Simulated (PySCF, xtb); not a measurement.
CH4O2Si, SMILES O=C(O)[SiH3]. The values are those of a single conformer.

Harmonic wavenumbers (cm⁻¹) from GFN2-xTB (xtb) at its own minimum, in rising order: 31, 207, 362, 440, 546, 599, 683, 701, 753, 759, 777, 1110, 1206, 1761, 2287, 2290, 2321, 3371.

Task: What does PBE-D3(BJ)/def2-SVP (PySCF 2.14.0) give at its own minimum? (Estimate from the structure and the level; the computed values follow.)

Result: 44, 219, 385, 417, 597, 650, 677, 732, 864, 902, 908, 1116, 1279, 1761, 2178, 2196, 2197, 3537. Paired by order, the mean absolute difference is 65 cm⁻¹ and the zero-point energies are 28.9 and 29.5 kcal/mol.
